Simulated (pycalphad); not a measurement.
Phase fractions of Mg-0.66Al-6.55Cu (at.%)

Computed with pycalphad from the COST 507 light-alloy database (1999), at 1 atm. The database dates from 1999; later assessments differ in places, in temperatures and in the compounds included. Phase fractions are per mole of atoms. Diffusion is slow at the low end, where real alloys seldom reach equilibrium.

```tsv
T (°C)	liquid	hcp	CUMG2	LAVES_C15
602	1.000	-	-	-
577	0.835	0.165	-	-
552	0.634	0.366	-	-
527	0.517	0.483	-	-
502	0.440	0.560	-	-
477	-	0.817	0.151	0.031
452	-	0.817	0.151	0.031
427	-	0.817	0.152	0.031
402	-	0.817	0.152	0.032
377	-	0.816	0.152	0.032
352	-	0.816	0.152	0.032
327	-	0.816	0.152	0.032
302	-	0.816	0.153	0.032
277	-	0.816	0.153	0.031
252	-	0.815	0.153	0.031
227	-	0.815	0.154	0.031
202	-	0.815	0.154	0.031
177	-	0.815	0.154	0.031
152	-	0.814	0.155	0.031
127	-	0.814	0.155	0.030
102	-	0.814	0.156	0.030
77	-	0.814	0.156	0.030
```

Database names, with the compositions (at.%) that they take in these runs: CUMG2: Mg 67 Cu 33; LAVES_C15: Cu 45-47 Mg 33 Al 19-22.
